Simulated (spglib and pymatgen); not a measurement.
**Tl₂S: one structure**

Tl₂S: trigonal, a = 12.6154 Å, b = 12.6154 Å, c = 19.1093 Å, α = 90.00°, β = 90.00°, γ = 120.00°.

Q: Give the spacings of the planes (1 -1 3) and (-1 3 -1) and the angle between them.

A: d(1 -1 3) = 5.503 Å, d(-1 3 -1) = 4.036 Å, angle between normals 123.7°; both lie in the zone [-4 -1 1].

Q: Compute d for (0 2 -1) and (001) and their interplanar angle.

A: d(0 2 -1) = 5.252 Å, d(001) = 19.109 Å, angle between normals 106.0°; both lie in the zone [100].

Q: Compute d for (1 3 -1) and (013) and their interplanar angle.

A: d(1 3 -1) = 2.993 Å, d(013) = 5.503 Å, angle between normals 69.7°; both lie in the zone [10 -3 1].

The structure is the DFT-relaxed one (GGA, GGA+U or r2SCAN) of Materials Project entry mp-556516. By spglib and pymatgen, symprec 0.01 Å.
